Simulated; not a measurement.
Dissociation curve of SH, doublet.

Levels: ROCCSD(T) = CCSD(T) on ROHF/cc-pVDZ, frozen core; NEVPT4(SD) = FIC NEVPT4(SD) on CASSCF(7,5)/cc-pVDZ, frozen core; UCCSD = unnamed code with CCSD on UHF/cc-pVDZ, frozen core.

Total energies in hartree (comparable only within one method and basis):

| R / Å | ROCCSD(T) | NEVPT4(SD) | UCCSD |
|---|---|---|---|
| 1.03 | -398.12791 | -398.12618 | -398.12602 |
| 1.07 | -398.15586 | -398.15420 | -398.15395 |
| 1.14 | -398.19031 | -398.18878 | -398.18835 |
| 1.22 | -398.21285 | -398.21136 | -398.21081 |
| 1.27 | -398.22030 | -398.21883 | -398.21820 |
| 1.32 | -398.22396 | -398.22250 | -398.22180 |
| 1.35 | -398.22470 | -398.22326 | -398.22250 |
| 1.39 | -398.22430 | -398.22288 | -398.22204 |
| 1.42 | -398.22313 | -398.22174 | -398.22082 |
| 1.46 | -398.22064 | -398.21927 | -398.21825 |
| 1.55 | -398.21212 | -398.21086 | -398.20955 |
| 1.65 | -398.19982 | -398.19869 | -398.19699 |
| 1.82 | -398.17667 | -398.17582 | -398.17306 |
| 2.00 | -398.15361 | -398.15313 | -398.14852 |
| 2.25 | — | -398.12884 | -398.12243 |
| 2.42 | — | -398.11773 | -398.11158 |
| 2.66 | — | -398.10818 | -398.10385 |
| 2.96 | — | -398.10261 | -398.10045 |
| 3.25 | — | -398.10043 | -398.09941 |
| 3.65 | — | -398.09936 | -398.09894 |
| 4.13 | — | -398.09899 | -398.09878 |
| 4.74 | — | -398.09888 | -398.09872 |

A dash means that the run gave no value there, or that the column was ended at a point which the program doubted or which failed a test of continuity chosen for this set; such a test can also cut sound points.

The scan ran from 1.03 to 5.33 Å; beyond the distances shown full CI changes its symmetry label. The T1 diagnostic of CCSD on the restricted reference of ROCCSD(T) exceeds 0.045 at 2.25 to 2.42 Å. The unrestricted determinant behind UCCSD is spin-contaminated at 1.82 to 4.74 Å (<S²> up to 1.8, against 0.75 for a pure doublet).
